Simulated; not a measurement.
# Se on Rh(111): change of the work function, part 2 of 2

Aim: the work function of Rh(111) at several coverages of Se (fcc site), and the dipole that each adsorbate carries.

Plane-wave DFT, PBE, built-in PAW.

So far, work function, upper face (eV): step 2 (the clean slab) 5.17.

## 3. Adsorbate added, k-mesh 6×6×1, coverage 0.25 ML (continued)

ELF in the ca plane at fractional y = 0.167, with atoms of Rh and Se within 0.2 Å of it. It is the smooth field of the valence electrons, not physical close to the nuclei.

Values, 8 rows by 16 columns, each cell a mean:
```
0.39 0.27 0.24 0.24 0.31 0.34 0.27 0.38 0.35 0.57 0.35 0.05 0.00 0.00 0.00 0.00
0.27 0.23 0.43 0.37 0.26 0.26 0.22 0.27 0.19 0.12 0.05 0.01 0.00 0.00 0.00 0.00
0.27 0.25 0.66 0.55 0.26 0.23 0.20 0.27 0.19 0.03 0.00 0.00 0.00 0.00 0.00 0.00
0.27 0.24 0.44 0.38 0.25 0.24 0.23 0.28 0.19 0.11 0.04 0.01 0.00 0.00 0.00 0.00
0.39 0.27 0.24 0.24 0.31 0.34 0.27 0.38 0.34 0.55 0.34 0.05 0.00 0.00 0.00 0.00
0.27 0.23 0.43 0.37 0.25 0.25 0.22 0.25 0.58 0.76 0.69 0.15 0.01 0.00 0.00 0.00
0.27 0.25 0.66 0.55 0.25 0.22 0.19 0.27 0.52 0.54 0.78 0.21 0.01 0.00 0.00 0.00
0.27 0.24 0.45 0.38 0.25 0.24 0.22 0.25 0.59 0.75 0.70 0.16 0.01 0.00 0.00 0.00
```
Columns run along c (16.0 Å, from fractional 0.32 to 0.92 of the cell), rows up along a (5.4 Å). Atoms in or near the plane, at fractional coordinates: Rh at (0.42, 0.17), Rh at (0.42, 0.67), Se at (0.65, 0.17).

The relaxation took 5 steps and lowered the energy by 0.68 eV; the largest force on the free atoms ends at 0.013 eV/Å.

By hand: a sheet of dipoles makes a step −p/(ε₀A) in the electron's potential. With e/ε₀ = 180.95 V·Å, p = 0.04316 e·Å and A = 25.01 Å², that is −180.95 × (0.04316) / 25.01 = -0.312 eV, and the two vacuum levels of the run differ by -0.312 eV.

The covered face has 4.85 eV, -0.32 eV against the clean one; the bare back face has moved by -0.00 eV, a measure of how thin the slab is.

## 4. Adsorbate added, k-mesh 12×12×1, coverage 1 ML

System of this step: Se/Rh(111). The cell holds 5 atoms: 4 Rh and 1 Se. Its edges and angles: a = 2.687 Å, b = 2.687 Å, c = 26.782 Å, α = 90.0°, β = 90.0°, γ = 60.0°. Vacuum lies along c.

Another coverage, to see how the dipoles act on each other as their distance changes.

input.yaml

```yaml
crystal:
  lattice:
    - [2.6870057685, 0.0, 0.0]
    - [1.3435028843, 2.3270152556, 0.0]
    - [0.0, 0.0, 26.7819262511]
  atoms:
    - { symbol: Rh, position: [0.0, 0.0, 0.3360475238] }
    - { symbol: Rh, position: [0.3333333333, 0.3333333333, 0.4179658669] }
    - { symbol: Rh, position: [0.6666666667, 0.6666666667, 0.4997432943] }
    - { symbol: Rh, position: [0.0, 0.0, 0.581504494] }
    - { symbol: Se, position: [0.3333333333, 0.3333333333, 0.6639524762] }
kpoints:
  mp_grid: { grid: [12, 12, 1] }
hamiltonian:
  xc: pbe
scf:
  occupations: { method: fermi_dirac, width: 0.1 }
  convergence: { dr2_threshold: 1.0e-08 }
efield:
  axis: 3
  dipole_correction: true
  ramp_position: 0.97
  ramp_width: 0.06
relax:
  f_tol: 0.02
  max_steps: 60
  constraints: [{ sites: [0, 1] }]
output:
  write_potential: true
  write_density: true
  volumetric_format: npy
```

Launch:

```console
> dft run input.yaml --threads 4 --pin off --max-ram 6144MiB --backend cpu --events-out ev --progress --plain --runs-dir out
```

Run time: 21 s. Hardware: 4 threads of Arm Neoverse V1, shared host; peak memory 0.54 GiB.

Relaxation path:

| step | energy less that of the first step (eV) | largest force component (eV/Å) |
| --- | --- | --- |
| 1 | 0.0000 | 0.8260 |
| 2 | -0.0435 | 0.2057 |
| 3 | -0.0462 | 0.1714 |
| 4 | -0.0488 | 0.0054 |

The run keeps the 6 symmetry operations that it works with, so distortions that break them were not tested.

The atoms that moved most (Å):

| atom | dx | dy | dz | length |
| --- | --- | --- | --- | --- |
| Rh4 | 0.000 | 0.000 | 0.101 | 0.101 |
| Se5 | 0.000 | 0.000 | -0.030 | 0.030 |
| Rh3 | 0.000 | 0.000 | 0.013 | 0.013 |

The relaxed structure:

```xyz
5
Lattice="2.6870 0.0000 0.0000 1.3435 2.3270 0.0000 0.0000 0.0000 26.7819" Properties=species:S:1:pos:R:3
Rh    0.0000    0.0000    9.0000
Rh    1.3435    0.7757   11.1939
Rh    2.6870    1.5513   13.3966
Rh    0.0000    0.0000   15.6748
Se    1.3435    0.7757   17.7516
```

This step gave:

```yaml
energy_at_zero_smearing: -31079.0836 eV
work_function_upper_face: 3.687 eV
work_function_lower_face: 5.115 eV
dipole_along_the_normal: 0.04932 e·Å
step_between_the_vacuum_levels: -1.427 eV
```

Running mean over 2.194 Å of the planar mean; the ramp of the sawtooth is left out. Electron's electrostatic potential energy less the Fermi level against z:

z (Å), electron's electrostatic potential energy less the Fermi level (eV) and a bar from the least value:
```
      3.5        5.1 ##############################
      4.0        5.1 ##############################
      4.5        5.1 ##############################
      5.0        5.1 ##############################
      5.5        5.1 ##############################
      6.0        5.0 ##############################
      6.5        4.9 ##############################
      7.0        4.1 ############################
      7.5        0.9 #######################
      8.0       -5.6 #############
      8.5      -11.1 #####
      9.0      -12.7 ##
      9.5      -13.0 ##
     10.0      -13.1 ##
     10.5      -13.1 #
     11.0      -13.2 #
     11.5      -13.2 #
     12.0      -13.1 #
     12.5      -13.1 ##
     13.0      -13.1 #
     13.5      -13.1 ##
     14.0      -12.5 ##
     14.5      -12.1 ###
     15.0      -12.5 ##
     15.5      -13.3 #
     16.0      -14.1 
     16.5      -13.1 ##
     17.0       -9.7 #######
     17.5       -7.7 ##########
     18.0       -6.6 ############
     18.5       -4.1 ################
     19.0       -0.9 #####################
     19.5        2.0 #########################
     20.0        3.3 ###########################
     20.5        3.6 ############################
     21.0        3.7 ############################
     21.5        3.7 ############################
     22.0        3.7 ############################
     22.5        3.7 ############################
     23.0        3.7 ############################
     23.5        3.7 ############################
```

The relaxation took 4 steps and lowered the energy by 0.049 eV; the largest force on the free atoms ends at 0.0054 eV/Å.

The covered face has 3.69 eV, -1.48 eV against the clean one; the bare back face has moved by -0.05 eV, a measure of how thin the slab is.

## 5. Work function against coverage

This step: plane-wave DFT, PBE, built-in PAW; work function against coverage.

The runs are now put side by side.

This step gave:

```yaml
work_function_of_the_clean_face: 5.167 eV
largest_change_of_the_work_function: -1.480 eV
```

Table of work function of the covered face by coverage:

| coverage (adsorbates/nm²) | work function of the covered face (eV) |
| --- | --- |
| 0.00 | 5.17 |
| 4.00 | 4.85 |
| 15.99 | 3.69 |

The dipole per adsorbate comes from the change of the cell's dipole. Coverage, by row:

| coverage (1/nm²) | coverage (ML) | work function (eV) | change (eV) | dipole per adsorbate, positive end outwards (debye) | mean height of the added atoms over the highest substrate atom (Å) |
| --- | --- | --- | --- | --- | --- |
| 3.998 | 0.25 | 4.852 | -0.3155 | 0.206 | 1.822 |
| 15.99 | 1 | 3.687 | -1.48 | 0.237 | 2.077 |

## 6. Results

- work function of the clean face: 5.17 eV
- work function at 0.25 ML: 4.85 eV
- work function at 1 ML: 3.69 eV
- dipole per adsorbate at 0.25 ML, positive end outwards: 0.21 D

**Reading.** Se lowers the work function of Rh(111) at the lowest coverage, by 0.32 eV: the adsorbate layer has its positive end outwards. An electronegative adsorbate that lowers the work function shows that charge transfer alone doesn't fix the sign: the pushed-back electron tail of the metal and the adsorbate's own polarisation count too. At the highest coverage the adsorbates are pressed to about 2.7 Å, closer than unbonded atoms of this kind usually come, so a real layer may not reach it. The slab has 4 layers, at the tabulated experimental lattice constant, one starting site was run, and quantum-size effects of a slab this thin can reach one or two tenths of an eV.

[Logs are printed without paths, hosts, clocks, repeated set-up lines and the standing remarks that a program may print on its own settings, such as how far it seeks lower states.]

[Hosts, paths, dates, database ids (printed as entryN), source tags and the programs' standing remarks are cut or masked in the printed files.]

[Maps of the electrostatic potential energy from the program leave out the sawtooth potential of an applied field or a dipole correction, so their vacuum need not be flat; planar profiles and work functions include it.]
